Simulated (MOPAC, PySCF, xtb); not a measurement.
Isomers of C4H8: 1 is CC(C)=C, 2 is CC1CC1; one conformer of each (the lowest of an xTB search), B3LYP-D3(BJ)/def2-TZVP minima.
Isomer 1 (charge 0, multiplicity 1):
```json
[
 {"atom": "C", "x (Å)": "0.9348", "y (Å)": "-1.1360", "z (Å)": "-0.4810"},
 {"atom": "C", "x (Å)": "0.1315", "y (Å)": "-0.1598", "z (Å)": "-0.0676"},
 {"atom": "C", "x (Å)": "-1.3636", "y (Å)": "-0.2539", "z (Å)": "-0.1746"},
 {"atom": "C", "x (Å)": "0.6595", "y (Å)": "1.1096", "z (Å)": "0.5369"},
 {"atom": "H", "x (Å)": "0.5420", "y (Å)": "-2.0472", "z (Å)": "-0.9152"},
 {"atom": "H", "x (Å)": "2.0118", "y (Å)": "-1.0564", "z (Å)": "-0.3989"},
 {"atom": "H", "x (Å)": "-1.6791", "y (Å)": "-1.1978", "z (Å)": "-0.6181"},
 {"atom": "H", "x (Å)": "-1.8296", "y (Å)": "-0.1630", "z (Å)": "0.8114"},
 {"atom": "H", "x (Å)": "-1.7611", "y (Å)": "0.5637", "z (Å)": "-0.7838"},
 {"atom": "H", "x (Å)": "0.2707", "y (Å)": "1.2475", "z (Å)": "1.5505"},
 {"atom": "H", "x (Å)": "1.7481", "y (Å)": "1.1139", "z (Å)": "0.5828"},
 {"atom": "H", "x (Å)": "0.3351", "y (Å)": "1.9795", "z (Å)": "-0.0424"}
]
```
Isomer 2 (charge 0, multiplicity 1, Z-matrix in Å and degrees):
```
C
H 1 1.0844
C 1 1.5027 2 115.54
H 3 1.0817 1 118.71 2 1.70
H 3 1.0826 4 114.27 1 -145.59
C 1 1.5027 2 115.53 3 -67.54
H 6 1.0817 1 118.71 2 -1.69
H 6 1.0826 7 114.27 3 -145.21
C 1 1.5076 2 114.57 6 -146.23
H 9 1.0926 1 110.75 2 179.88
H 9 1.0928 10 107.66 1 -121.93
H 9 1.0928 10 107.66 11 -116.13
```

No zero-point or thermal terms.

Rows in 3-21G, 6-311+G** carry no dispersion term and start afresh at each structure. The state that PM3 reach isn't checked.

Codes used: MOPAC for PM3 (differences of heats of formation); PySCF for 3-21G rows, 6-311+G** rows; xtb for the GFN methods. Values without a source in brackets are computed.

Question: One of these levels gives 53.6 kJ/mol for the electronic energy of isomer 2 less that of isomer 1. Which?
A) B3LYP/3-21G
B) PM3
C) GFN2-xTB
D) B3LYP/6-311+G**

Answer: B, PM3. The others give -5.9 (GFN2-xTB), 59.9 (B3LYP/3-21G), 44.9 (B3LYP/6-311+G**)
